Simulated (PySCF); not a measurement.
Gas-phase reaction: InCl2 + 5 F → InF3 + 2 ClF

Method: PySCF energies (xtb for GFN2) plus ideal-gas RRHO corrections (1 bar). † marks an energy on the PBE0/def2-TZVP geometry and frequencies; other levels use their own. MP2 and CCSD(T) freeze the core. Open shells (unrestricted): InCl2 (multiplicity 2), F (multiplicity 2); the rest are closed-shell singlets. GFN2 has no spin-polarisation term. Spin-orbit splitting is ignored; it lowers the true energy and changes the entropy of F. In: scalar-relativistic def2 core potential, no spin-orbit coupling. InCl2: computed as isolated molecules; such fragments, hydroxides, amides, oligomers or adducts are transient or little studied in the gas. MP2 isn't extrapolated to the basis-set limit. CCSD(T) isn't extrapolated to the basis-set limit.

MP2/def2-TZVPP† gives ΔH°(298 K) = -1148 kJ.

Question: What do GFN2-xTB, MP2/def2-SVP†, CCSD(T)/def2-TZVPP† give?

Answer: GFN2-xTB: -1089 kJ; MP2/def2-SVP†: -1034 kJ; CCSD(T)/def2-TZVPP†: -1042 kJ. For scale, ΔH°(298 K) is -1148 kJ at this level, -1098 kJ at ωB97M-V/def2-TZVP†, and runs from -1508 to -361 kJ over the 18 levels computed.
